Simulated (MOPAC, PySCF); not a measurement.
[Ti(Br)3(H)], neutral singlet in the gas phase. 

Cartesian coordinates (Å):
```xyz
5

Ti     0.1694     0.2610     0.0885
Br    -2.0831     0.7348     0.3932
Br     1.2634     1.5953    -1.4642
Br     1.3715    -0.1992     2.0206
H      0.1279    -1.2293    -0.6761
```
Charge 0, multiplicity 1.

All levels are single points at this geometry (TPSS-D3(BJ)/def2-SVP); Pople sets use spherical d functions. Orbital energies aren't observables, and empty levels follow the basis.

B3LYP-D3(BJ)/def2-TZVP in PySCF gives HOMO (eV) = -8.56.

Q: Estimate the HOMO (eV) from each of these levels: PBE-D3(BJ)/def2-TZVP in PySCF; TPSSh-D3(BJ)/def2-TZVP in PySCF; B3LYP/6-311+G** (LANL2DZ on Br, Ti) in PySCF; B3LYP/6-31G* (LANL2DZ on Ti) in PySCF; B3LYP/LANL2DZ in PySCF; HF/6-31G* (LANL2DZ on Ti) in PySCF; PM6 in MOPAC; PM7 in MOPAC.

A: 
```json
[
 {"level": "PBE-D3(BJ)/def2-TZVP in PySCF", "HOMO (eV)": "-7.63"},
 {"level": "TPSSh-D3(BJ)/def2-TZVP in PySCF", "HOMO (eV)": "-8.22"},
 {"level": "B3LYP/6-311+G** (LANL2DZ on Br, Ti) in PySCF", "HOMO (eV)": "-8.78"},
 {"level": "B3LYP/6-31G* (LANL2DZ on Ti) in PySCF", "HOMO (eV)": "-8.63"},
 {"level": "B3LYP/LANL2DZ in PySCF", "HOMO (eV)": "-8.79"},
 {"level": "HF/6-31G* (LANL2DZ on Ti) in PySCF", "HOMO (eV)": "-11.65"},
 {"level": "PM6 in MOPAC", "HOMO (eV)": "-10.86"},
 {"level": "PM7 in MOPAC", "HOMO (eV)": "-10.11"}
]
```
